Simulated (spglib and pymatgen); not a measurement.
## TbSbRh structure problem

Data:

```
CELL_PARAMETERS angstrom
      7.18579     0.00000     0.00000
      0.00000     4.55490     0.00000
      0.00000     0.00000     7.79482
ATOMIC_POSITIONS crystal
  Tb 0.51066 0.25000 0.20218
  Tb 0.48934 0.75000 0.79782
  Tb 0.98934 0.75000 0.70218
  Tb 0.01066 0.25000 0.29782
  Sb 0.19382 0.25000 0.90911
  Sb 0.80618 0.75000 0.09089
  Sb 0.30618 0.75000 0.40911
  Sb 0.69382 0.25000 0.59089
  Rh 0.19484 0.75000 0.08178
  Rh 0.80516 0.25000 0.91822
  Rh 0.30516 0.25000 0.58178
  Rh 0.69484 0.75000 0.41822
```

Q: Reduce this cell to its standard setting and name the space group.

A: Orthorhombic, point group mmm, Pearson symbol oP12; the primitive cell holds 12 atoms. Sites, in one of the equivalent choices of origin:

Space group Pnma (No. 62); a = 7.1858 Å, b = 4.5549 Å, c = 7.7948 Å, α = 90.00°, β = 90.00°, γ = 90.00°

```csv
atom,site,symmetry,x,y,z
Tb,4c,.m.,0.0107,0.2500,0.2978
Sb,4c,.m.,0.1938,0.2500,0.9091
Rh,4c,.m.,0.1948,0.7500,0.0818
```

The structure is the DFT-relaxed one (GGA, GGA+U or r2SCAN) of Materials Project entry mp-22115. Worked out with spglib and pymatgen to 0.01 Å.
